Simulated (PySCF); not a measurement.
Gas-phase reaction: 2 AlCl3.H2O + 2 Al2O2 = 2 AlCl3 + 4 AlOH + O2

Energies from PySCF, thermal terms from the rigid-rotor harmonic-oscillator model, ideal gas at 1 bar. S°(298 K) at PBE0/def2-TZVP differs from the NASA 1993 table for Al2O2 (-11 J/mol/K), AlOH (+24 J/mol/K); whether the harmonic model or the table's entry is off was not settled. † marks an energy on the PBE0/def2-TZVP geometry and frequencies. CCSD(T) freezes the core. Open shells (unrestricted): O2 (multiplicity 3); the rest are closed-shell singlets. B3LYP is the form with VWN-RPA correlation. Adducts (AlCl3.H2O) have no counterpoise correction, and HF, PBE, BLYP, B3LYP and PBE0 lack dispersion. AlCl3.H2O: computed as isolated molecules; such fragments, hydroxides, amides, oligomers or adducts are transient or little studied in the gas. CCSD(T) isn't extrapolated to the basis-set limit; its ΔH°(298 K) is 672.2 kJ in def2-SVP and 728.8 kJ in def2-TZVPP. The harmonic model lacks anharmonicity and excited electronic states, which grow with temperature; levels with a mode under 35 cm⁻¹ are left out. Strong static correlation: Al2O2. Soft modes under 120 cm⁻¹ make the harmonic entropy rough for AlCl3.H2O, AlOH. Warning, large T1 diagnostic: Al2O2 (CCSD(T)/def2-SVP†).

| level | ΔE electronic, kJ | ΔH°(298 K), kJ | ΔS°(298 K), J/K | ΔG°(1600 K), kJ |
|---|---|---|---|---|
| B3LYP/def2-TZVP† | 630 | 604 | 501 | -190 |
| BLYP/def2-TZVP† | 637 | 611 | 501 | -183 |
| CCSD(T)/def2-SVP† | 698 | 672 | 501 | -122 |
| LDA/def2-TZVP† | 854 | 829 | 501 | 35 |
| ωB97X-V/def2-TZVP† | 595 | 570 | 501 | -224 |
ΔH° is lowest at ωB97X-V/def2-TZVP† and highest at LDA/def2-TZVP†. No reference value is set beside these.
